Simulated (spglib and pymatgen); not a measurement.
Space group Pnma (No. 62); a = 9.802 Å, b = 3.284 Å, c = 10.824 Å, α = 90.00°, β = 90.00°, γ = 90.00°

```tsv
atom	site	symmetry	x	y	z
Zr	4c	.m.	0.2309	0.2500	0.8527
Zr	4c	.m.	0.1067	0.2500	0.5936
Zr	4c	.m.	0.0690	0.2500	0.1247
N	4c	.m.	0.1030	0.7500	0.4722
N	4c	.m.	0.0055	0.2500	0.7744
N	4c	.m.	0.3571	0.2500	0.4814
N	4c	.m.	0.2629	0.2500	0.2148
```

Question: Expand the sites to the full conventional cell.

Answer: 28 atoms, in fractional coordinates:

| atom | x | y | z |
|---|---|---|---|
| Zr | 0.2309 | 0.2500 | 0.8527 |
| Zr | 0.2691 | 0.7500 | 0.3527 |
| Zr | 0.7309 | 0.2500 | 0.6473 |
| Zr | 0.7691 | 0.7500 | 0.1473 |
| Zr | 0.1067 | 0.2500 | 0.5936 |
| Zr | 0.3933 | 0.7500 | 0.0936 |
| Zr | 0.6067 | 0.2500 | 0.9064 |
| Zr | 0.8933 | 0.7500 | 0.4064 |
| Zr | 0.0690 | 0.2500 | 0.1247 |
| Zr | 0.4310 | 0.7500 | 0.6247 |
| Zr | 0.5690 | 0.2500 | 0.3753 |
| Zr | 0.9310 | 0.7500 | 0.8753 |
| N | 0.1030 | 0.7500 | 0.4722 |
| N | 0.3970 | 0.2500 | 0.9722 |
| N | 0.6030 | 0.7500 | 0.0278 |
| N | 0.8970 | 0.2500 | 0.5278 |
| N | 0.0055 | 0.2500 | 0.7744 |
| N | 0.4945 | 0.7500 | 0.2744 |
| N | 0.5055 | 0.2500 | 0.7256 |
| N | 0.9945 | 0.7500 | 0.2256 |
| N | 0.1429 | 0.7500 | 0.9814 |
| N | 0.3571 | 0.2500 | 0.4814 |
| N | 0.6429 | 0.7500 | 0.5186 |
| N | 0.8571 | 0.2500 | 0.0186 |
| N | 0.2371 | 0.7500 | 0.7148 |
| N | 0.2629 | 0.2500 | 0.2148 |
| N | 0.7371 | 0.7500 | 0.7852 |
| N | 0.7629 | 0.2500 | 0.2852 |

Coordinates from mp-277 of the Materials Project (computed, not measured). Worked out with spglib and pymatgen to 0.01 Å.
